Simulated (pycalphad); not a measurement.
Effect of Cu content in Al-Cu

CALPHAD calculation (pycalphad, COST 507 light-alloy database (1999)), 1 atm. The data set is of 1999 and partly superseded. Amounts are mole fractions of atoms.

| alloy | liquidus (K) | first solid | solidus (K) | phases at 600 K |
|---|---|---|---|---|
| Al-10.87Cu (at.%) | ? | FCC_A1 | 821 | ? |
| Al-14.5Cu (at.%) | 843 | FCC_A1 | 821 | FCC_A1 0.57, ALCU_THETA 0.43 |
| Al-21.75Cu (at.%) | 842 | ALCU_THETA | 821 | ALCU_THETA 0.66, FCC_A1 0.34 |
| Al-43.5Cu (at.%) | 1029 | ALCU_EPSILON | 869 | ALCU_ETA 0.61, ALCU_THETA 0.39 |

Question: Some entries are withheld; supply them.

Answer: 
- Al-10.87Cu (at.%), liquidus (K): 868
- Al-10.87Cu (at.%), phases at 600 K: FCC_A1 0.68, ALCU_THETA 0.32

Database names, with the compositions (at.%) that they take in these runs: ALCU_THETA: Al 67 Cu 32; ALCU_EPSILON: Cu 54-56 Al 44-46; ALCU_ETA: Cu 50 Al 49. FCC_A1 is fcc.
